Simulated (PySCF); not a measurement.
Stepwise substitution at one centre (Ge Br-OCH3). Gas-phase values, no solvent. One relaxed conformer stands for each flexible species; it need not be the lowest. Strings in code marks are SMILES.

Computed with PySCF with ωB97X-D3(BJ)/def2-TZVP // PBE0-D3(BJ)/def2-SVP. Excitations are Tamm–Dancoff values on a coarser integration grid. The basis has no diffuse functions, so Rydberg states are missing or too high.

```
species                                                                                                   T1 excitation (TDA) (eV)  S1 oscillator strength
--------------------------------------------------------------------------------------------------------  ------------------------  ----------------------
1 of 4 Br replaced by OCH3 (`C[O][Ge]([Br])([Br])[Br]` (C–O–Ge–Br torsion 60°))                                         (withheld)                   0.000
2 of 4 Br replaced by OCH3 (`C[O][Ge]([Br])([Br])[O]C` (C–O–Ge–Br torsion -179°, Br–Ge–O–C torsion 63°))                      5.71                   0.012
3 of 4 Br replaced by OCH3 (`[O]([Ge]([O]C)([O]C)[Br])C`)                                                                     6.46                   0.012
4 of 4 Br replaced by OCH3                                                                                              (withheld)                   0.016
```

Problem. Fill in the missing entries.

Solution. 
- 1 of 4 Br replaced by OCH3 (`C[O][Ge]([Br])([Br])[Br]` (C–O–Ge–Br torsion 60°)), T1 excitation (TDA) (eV): 5.24
- 4 of 4 Br replaced by OCH3, T1 excitation (TDA) (eV): 7.07
